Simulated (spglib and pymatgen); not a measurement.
# Dy6Al7Cu16: a form to analyse

An unreduced description of a crystal follows.

```
CELL_PARAMETERS angstrom
      1.34660     3.21722    -7.96711
     -2.09772    11.35659     4.23138
      4.60714    -6.83913     2.76390
ATOMIC_POSITIONS crystal
  Al 0.16345 0.48810 0.05323
  Al 0.16345 0.48810 0.55323
  Al 0.66345 0.48810 0.05323
  Al 0.66345 0.98810 0.55323
  Al 0.66345 0.48810 0.55323
  Al 0.16345 0.98810 0.05323
  Al 0.66345 0.98810 0.05323
  Cu 0.40671 0.36647 0.55323
  Cu 0.81721 0.81498 0.55323
  Cu 0.40671 0.85299 0.03975
  Cu 0.40671 0.60973 0.03975
  Cu 0.50969 0.16122 0.55323
  Cu 0.92019 0.36647 0.06671
  Cu 0.50969 0.16122 0.24571
  Cu 0.50969 0.81498 0.55323
  Cu 0.50969 0.50746 0.24571
  Cu 0.81721 0.46874 0.86075
  Cu 0.92019 0.36647 0.55323
  Cu 0.92019 0.12321 0.06671
  Cu 0.81721 0.16122 0.55323
  Cu 0.92019 0.60973 0.55323
  Cu 0.40671 0.60973 0.55323
  Cu 0.81721 0.81498 0.86075
  Dy 0.16345 0.20158 0.98019
  Dy 0.73649 0.77462 0.12627
  Dy 0.16345 0.20158 0.55323
  Dy 0.16345 0.77462 0.55323
  Dy 0.16345 0.77462 0.12627
  Dy 0.59041 0.20158 0.98019
```

Question: What is the symmetry of this crystal? Give space group, standard cell and sites.

Answer: Cubic, point group m-3m, Pearson symbol cF116; the primitive cell holds 29 atoms. Sites, in one of the equivalent choices of origin:

Space group Fm-3m (No. 225); a = b = c = 12.2995 Å, α = β = γ = 90.00°

```tsv
atom	site	symmetry	x	y	z
Dy	24e	4m.m	0.0000	0.0000	0.2865
Al	4a	m-3m	0.0000	0.0000	0.0000
Al	24d	m.mm	0.0000	0.2500	0.2500
Cu	32f	.3m	0.1216	0.1216	0.1216
Cu	32f	.3m	0.3269	0.3269	0.3269
```

Structure: Materials Project mp-1194170, relaxed with DFT. (spglib and pymatgen; tolerance 0.01 Å.)
